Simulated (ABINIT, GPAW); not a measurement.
An ABINIT input for a self-consistent single point of ScAl (P1, 2 atoms in the cell) (DFT, PBEsol, plane waves, PAW (JTH v2.0 PBE PAW, files made for PBE)):

```
# ScAl, JTH v2.0 PBE PAW
pp_dirpath "./"
pseudos "Sc.GGA_PBE-JTH.xml, Al.GGA_PBE-JTH.xml"
acell 6.3690384441 6.3690384441 6.3690384441
rprim
         1.0000000000    0.0000000000    0.0000000000
         0.0000000000    1.0000000000    0.0000000000
         0.0000000000    0.0000000000    1.0000000000
natom 2
ntypat 2
znucl 21 13
typat 1 2
xred
         0.5034720000    0.4908020000    0.5041470000
         0.9965280000    0.0091980000    0.9958530000
ecut 30 Ha
pawecutdg 60 Ha
ixc -116133
occopt 7
tsmear 0.00734986
nband 12
kptopt 1
ngkpt 9 9 9
nshiftk 1
shiftk 0 0 0
nstep 60
toldfe 1.0e-09
prtwf 0
prtden 0
```

Task: Translate this input to GPAW.

Result: One input that does it (others would too):

```python
from ase import Atoms
from ase.units import GPa
from gpaw import GPAW

atoms = Atoms(['Sc', 'Al'],
              cell=[[3.370350, 0.000000, 0.000000],
                    [0.000000, 3.370350, 0.000000],
                    [0.000000, 0.000000, 3.370350]],
              scaled_positions=[[0.503472, 0.490802, 0.504147],
                                [-0.003472, 0.009198, -0.004147]],
              pbc=True)

calc = GPAW(mode={'name': 'pw', 'ecut': 850},
            xc='PBEsol',
            kpts=(9, 9, 9),
            occupations={'name': 'methfessel-paxton', 'width': 0.2, 'order': 0},
            nbands=-10,
            convergence={'density': 1e-05, 'energy': 1e-05},
            symmetry={'symmorphic': False, 'tolerance': 0.0005},
            maxiter=120)

atoms.calc = calc

energy = atoms.get_potential_energy()
print('Energy (eV):', round(energy, 6))
forces = atoms.get_forces()
print('Forces (eV/Ang):')
print(forces.round(5))
stress = atoms.get_stress()
print('Stress (GPa, Voigt):', (stress / GPa).round(4))
```

Basis settings and potentials, where a program has them, do not carry over. This input uses DFT PBEsol, plane waves, GPAW PAW datasets PBEsol (made by gpaw-setup).

The starting cell comes from a database of computed structures (which also holds hypothetical and non-ambient phases and stackings), without a prior relaxation at this level. Its atoms were displaced at random from the sites of space group no. 221.
